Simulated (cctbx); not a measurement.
# Occupancies in EuGeOs2

Cell a = 7.6660 Å, b = 7.0650 Å, c = 5.8220 Å, α = 90.00°, β = 90.00°, γ = 90.00°; space group Pnma (no. 62); nominal formula EuGeOs2.

Simulated single-crystal data (cctbx): Mo Kα, λ = 0.71073 Å, to d = 0.6 Å, 80 % of the full sphere, strongest reflection 20000 counts, noise from counting, a 6 % proportional error and a noise floor of 2 counts (s.d.); no absorption.

With every site full:

```text
Rint 0.046, 810 unique reflections to 0.60 A
cycle     R1     wR2    GooF  max shift (A)
   1  0.2329  0.5065  13.819   0.00362
   2  0.0297  0.1072   2.926   0.00001
final R1 0.0297 wR2 0.1072 GooF 2.926  parameters 21  data/parameter 38.6
atom        x        y        z      Ueq    occ   su(xyz)  su(Uiso or U11)
Os1    0.33457  0.55143  0.09682   0.0039  1.000  0.00006  0.0002
Eu2    0.52065  0.25000  0.35595  -0.0003  1.000  0.00009  0.0002  NPD
Ge1    0.88156  0.25000  0.64844   0.0035  1.000  0.00023  0.0005
difference map: max 13.16 min -4.11 rms 1.04
Q1    0.0284  0.2500  0.1233    4   13.25  0.13 A from Eu2
Q2    0.1501  0.7500  0.3444    4    3.52  0.25 A from Ge1
Q3    0.1119  0.7500  0.9532    4    2.15  1.16 A from Eu2
Q4    0.1338  0.7500  0.8535    4    1.91  1.18 A from Eu2
Q5    0.0325  0.7500  0.3236    4    1.89  0.68 A from Ge1
Q6    0.0109  0.1819  0.9763    8    1.87  1.09 A from Eu2
```

With the occupancies of the suspect sites free, each still typed as its main element:

```text
Rint 0.046, 810 unique reflections to 0.60 A
cycle     R1     wR2    GooF  max shift (A)
   1  0.1374  0.3414   9.326   0.00341
  10  0.0139  0.0365   0.998   0.00000
final R1 0.0138 wR2 0.0365 GooF 0.997  parameters 23  data/parameter 35.2
atom        x        y        z      Ueq    occ   su(xyz)  su(Uiso or U11)
Os1    0.33451  0.55148  0.09691   0.0032  0.955  0.00002  0.0001
Eu2    0.52069  0.25000  0.35600   0.0027  1.088  0.00003  0.0001
Ge1    0.88114  0.25000  0.64827   0.0042  1.000  0.00008  0.0002
su of occupancy Os1: 0.004
su of occupancy Eu2: 0.004
difference map: max 1.84 min -1.94 rms 0.46
Q1    0.9985  0.0837  0.5514    8    1.85  1.33 A from Os1
Q2    0.1174  0.7500  0.9535    4    1.81  1.20 A from Eu2
Q3    0.0624  0.2500  0.9057    4    1.74  1.42 A from Eu2
Q4    0.0322  0.7500  0.3157    4    1.64  0.70 A from Ge1
Q5    0.0728  0.2500  0.5426    4    1.53  1.59 A from Ge1
Q6    0.1750  0.1228  0.5906    8    1.48  0.51 A from Os1
```

**Question.** What is the disorder?

X-rays count electrons. Os1 refines to 0.955(0.004), or 72.6 electrons; the site truly holds 0.8 Os and 0.2 Eu, 73.4 electrons, which is 0.966 of Os; Eu2 refines to 1.088(0.004), or 68.5 electrons; the site truly holds 0.6 Eu and 0.4 Os, 68.2 electrons, which is 1.083 of Eu. A value under 1 can't tell vacancies from a lighter guest, and one over 1 needs a heavier guest; chemistry or a second radiation must settle which. Occupancy correlates with U and the scale, and the two elements' form factors differ in shape, so the match is approximate.

Freeing them takes R1 from 0.0297 to 0.0138 and GooF from 2.93 to 1.00.

This is a model crystal, built by substitution and not relaxed, with assumed displacement parameters.

Wall times of the underlying runs (cctbx, EuGeOs2), all on 1 thread of Arm Neoverse N1, shared host:

| run | wall time |
| --- | --- |
| refinement (altered settings) | 0.55 s |
| refinement | 0.89 s |

[Middle refinement cycles are left out of these outputs.]

[Logs are printed without paths, hosts, clocks, repeated set-up lines and the standing remarks that a program may print on its own settings, such as how far it seeks lower states.]
